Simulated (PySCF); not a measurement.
Gas-phase reaction: 2 BCl2NH2 + Cl2 → 2 BCl3 + H2 + N2H2

Method: PySCF energies plus ideal-gas RRHO corrections (1 bar). † marks an energy on the PBE0/def2-TZVP geometry and frequencies. MP2 and CCSD(T) freeze the core. All species are closed-shell singlets. BCl2NH2: computed as isolated molecules; such fragments, hydroxides, amides, oligomers or adducts are transient or little studied in the gas. MP2 isn't extrapolated to the basis-set limit; its ΔH°(298 K) is 160.1 kJ in def2-SVP and 202.1 kJ in def2-TZVPP. CCSD(T) isn't extrapolated to the basis-set limit; its ΔH°(298 K) is 152.5 kJ in def2-SVP and 197.2 kJ in def2-TZVPP. The harmonic model lacks anharmonicity and excited electronic states, which grow with temperature; levels with a mode under 35 cm⁻¹ are left out. Internal rotation in BCl2NH2 is treated as a harmonic vibration of one conformer, which makes the entropy rough.

```csv
level,"ΔE electronic, kJ","ΔH°(298 K), kJ","ΔS°(298 K), J/K","ΔG°(800 K), kJ"
CCSD(T)/def2-TZVPP†,229,197,117,103
HF/def2-TZVP†,245,213,117,119
M06-2X/def2-TZVP†,257,225,117,131
MP2/def2-TZVPP†,234,202,117,108
PBE0/def2-QZVP†,263,231,117,137
```
ΔH° is lowest at CCSD(T)/def2-TZVPP† and highest at PBE0/def2-QZVP†. No reference value is set beside these.
